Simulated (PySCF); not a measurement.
Gas-phase reaction: 4 CH4 = C4H10 (n-butane) + 6 H

Method: PySCF energies (xtb for GFN2) plus ideal-gas RRHO corrections (1 bar). Table values come from the NASA 1993 polynomials. † marks an energy on the PBE0/def2-TZVP geometry and frequencies; other levels use their own. MP2 freezes the core. Open shells (unrestricted): H (multiplicity 2); the rest are closed-shell singlets. GFN2 has no spin-polarisation term. MP2 isn't extrapolated to the basis-set limit.

Levels: a) PBE/def2-TZVP†; b) LDA/def2-TZVP†; c) MP2/def2-TZVPP†; d) GFN2-xTB; e) MP2/def2-SVP†.

**Question.** Order the levels by the distance of their ΔH°(298 K) from the table for this reaction, closest first.

**Answer.** b (+24 kJ), a (-58 kJ), c (-83 kJ), e (-148 kJ), d (+179 kJ)

The table gives 1481 kJ. The order holds for this reaction alone, and for the 1993 entries, some of which have been revised since.
